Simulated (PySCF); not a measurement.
Gas-phase reaction: 4 (CH3)2Si ⇌ H3SiCCH + 3 H2CSiH2 + C3H8

Energies from PySCF, thermal terms from the rigid-rotor harmonic-oscillator model, ideal gas at 1 bar. † marks an energy on the PBE0/def2-TZVP geometry and frequencies; other levels use their own. 6-31G* has spherical d functions here. All species are closed-shell singlets. B3LYP is the form with VWN-RPA correlation. (CH3)2Si, H2CSiH2: computed as isolated molecules; such fragments, hydroxides, amides, oligomers or adducts are transient or little studied in the gas.

B3LYP/6-31G* gives ΔH°(298 K) = 140 kJ.

Q: What do LDA/def2-TZVP†, PBE0/def2-SVP†, ωB97X-V/def2-TZVP† give?

A: LDA/def2-TZVP†: 180 kJ; PBE0/def2-SVP†: 170 kJ; ωB97X-V/def2-TZVP†: 148 kJ. For scale, ΔH°(298 K) is 140 kJ at this level, 173 kJ at ωB97M-V/def2-TZVP†, and runs from -59 to 180 kJ over the 20 levels computed († marks an energy on the PBE0/def2-TZVP geometry).
